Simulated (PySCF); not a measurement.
Gas-phase reaction: Si(OH)4 + 2 H2 → Si + 4 H2O

Computed with PySCF (xtb for GFN2) and rigid-rotor harmonic-oscillator thermochemistry at 1 bar. † marks an energy on the PBE0/def2-TZVP geometry and frequencies; other levels use their own. MP2 and CCSD(T) freeze the core. 6-31G* has spherical d functions here. Open shells (unrestricted): Si (multiplicity 3, electronic degeneracy 9); the rest are closed-shell singlets. GFN2 has no spin-polarisation term. Spin-orbit splitting is ignored; it lowers the true energy and changes the entropy of Si. B3LYP is the form with VWN-RPA correlation. MP2 isn't extrapolated to the basis-set limit; its ΔH°(298 K) is 786.0 kJ in def2-SVP and 837.5 kJ in def2-TZVPP. CCSD(T) isn't extrapolated to the basis-set limit; its ΔH°(298 K) is 749.0 kJ in def2-SVP and 809.1 kJ in def2-TZVPP. The harmonic model lacks anharmonicity and excited electronic states, which grow with temperature; levels with a mode under 35 cm⁻¹ are left out. Internal rotation in Si(OH)4 is treated as a harmonic vibration of one conformer, which makes the entropy rough.

ΔH° and ΔS° at 298 K: B3LYP/6-31G* 848 kJ, 336 J/K; CCSD(T)/def2-SVP† 749 kJ, 333 J/K; GFN2-xTB 912 kJ, 327 J/K; HF/6-31G* 743 kJ, 338 J/K; MP2/def2-SVP† 786 kJ, 333 J/K.

With the heat capacities included, give log10 K (1 bar) at 500, 1200, 1400, 1600, 2500 K from B3LYP/6-31G*, CCSD(T)/def2-SVP†, GFN2-xTB, HF/6-31G*, MP2/def2-SVP†.


```
T (K)  B3LYP/6-31G*  CCSD(T)/def2-SVP†  GFN2-xTB  HF/6-31G*  MP2/def2-SVP†
-----  ------------  -----------------  --------  ---------  -------------
500           -71.2              -61.0     -78.4      -60.1          -64.9
1200          -20.6              -16.4     -23.8      -15.8          -18.0
1400          -15.6              -12.0     -18.4      -11.5          -13.4
1600          -11.8               -8.7     -14.4       -8.2          -10.0
2500           -2.7               -0.7      -4.5       -0.3           -1.5
```
